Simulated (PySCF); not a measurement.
A structure optimised at PBE-D3(BJ)/def2-SVP, used in a PySCF frequency run:

```
Ga
H 1 1.5892
C 1 1.9668 2 115.57
C 3 1.3518 1 120.94 2 0.00
H 4 1.1056 3 121.59 1 0.00
H 4 1.1065 5 115.54 3 180.00
H 3 1.1069 4 117.54 5 180.00
C 1 1.9785 2 121.14 5 180.00
H 8 1.1073 1 112.88 2 180.00
H 8 1.1102 9 108.61 1 -122.24
H 8 1.1102 9 108.61 10 -115.53
```

Write its SMILES, formula and point group.

C=[CH][GaH][CH3], C3H7Ga, Cs

What are its rotational constants (standard atomic weights)?

17.512, 2.4880, 2.2089 GHz
